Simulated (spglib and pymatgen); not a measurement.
# ErSiPt: one structure

The cell below is in an arbitrary setting: basis, origin, orientation and order of atoms are not standard.

```xyz
12
Lattice="-6.9170 0.0000 7.3936 0.0000 -4.2535 -7.3936 6.9170 0.0000 0.0000" Properties=species:S:1:pos:R:3 pbc="T T T"
Er    -1.6312    -2.5456     2.5270
Er     1.8273    -2.5456    -4.1455
Er    -5.0467    -0.4188     6.2238
Er     5.3289    -0.4188    -0.4486
Pt    -2.9937    -0.4188     4.1094
Pt     0.4648    -0.4188     1.6658
Pt    -0.2256    -2.5456    -2.0310
Pt    -3.6841    -2.5456     0.4126
Si     3.1456    -0.4188     1.6886
Si     4.0106    -2.5456    -2.0082
Si     0.5520    -2.5456     0.3897
Si    -0.3129    -0.4188     4.0865
```

Task: Find the space group, the conventional cell and the occupied Wyckoff positions.

Result: Orthorhombic, point group mmm, Pearson symbol oP12; the primitive cell holds 12 atoms. Sites, in one of the equivalent choices of origin:

Space group Pnma (No. 62); a = 6.917 Å, b = 4.253 Å, c = 7.394 Å, α = β = γ = 90.00°

| atom | site | symmetry | x | y | z |
|---|---|---|---|---|---|
| Er | 4c | .m. | 0.4969 | 0.2500 | 0.2012 |
| Si | 4c | .m. | 0.1875 | 0.7500 | 0.0878 |
| Pt | 4c | .m. | 0.2001 | 0.2500 | 0.9153 |

Structure: Materials Project mp-1102879, relaxed with DFT. Analysis: spglib and pymatgen, 0.01 Å.
